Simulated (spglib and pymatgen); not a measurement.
**MoC in P-6m2**

Space group P-6m2 (No. 187); a = 2.9120 Å, b = 2.9120 Å, c = 2.8204 Å, α = 90.00°, β = 90.00°, γ = 120.00°

```
atom  site  symmetry       x       y       z
----  ----  --------  ------  ------  ------
Mo      1a      -6m2  0.0000  0.0000  0.0000
C       1d      -6m2  0.3333  0.6667  0.5000
```

**Question.** Decompose the zone-centre vibrations into irreducible representations and say which are IR or Raman active.

**Answer.** Point group -6m2, 2 atoms in the primitive cell, 6 modes. Γ = 2E' + 2A2''. Acoustic: E' + A2''. IR active: E' + A2''. Raman active: E'. Silent: none. (Labels as in phonopy's character tables, standard setting.)

Coordinates from mp-2305 of the Materials Project (computed, not measured). Worked out with spglib and pymatgen to 0.01 Å.
